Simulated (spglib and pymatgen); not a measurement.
## Ce$_{2}$In$_{8}$Rh: a form to analyse

```
CELL_PARAMETERS angstrom
      4.70507     0.00000     0.00000
      0.00000     4.70507     0.00000
      0.00000     0.00000    12.22476
ATOMIC_POSITIONS crystal
  Ce 0.00000 0.00000 0.30752
  Ce 0.00000 0.00000 0.69248
  In 0.00000 0.50000 0.12029
  In 0.00000 0.50000 0.87971
  In 0.50000 0.00000 0.12029
  In 0.50000 0.00000 0.87971
  In 0.50000 0.50000 0.30694
  In 0.50000 0.50000 0.69306
  In 0.00000 0.50000 0.50000
  In 0.50000 0.00000 0.50000
  Rh 0.00000 0.00000 0.00000
```

**Question.** Give the reciprocal lattice vectors (with 2π) and the volume of the Brillouin zone.

**Answer.** rows in 1/Å:
```
1.3354  0.0000  0.0000
0.0000  1.3354  0.0000
0.0000  0.0000  0.5140
```

Zone volume 0.9166 Å⁻³.

**Question.** How many irreducible k-points remain of a Γ-centred 9×9×4 mesh, with time reversal?

**Answer.** 45 of 324.

Structure: Materials Project mp-1206465, relaxed with DFT. Analysis: spglib and pymatgen, 0.01 Å.
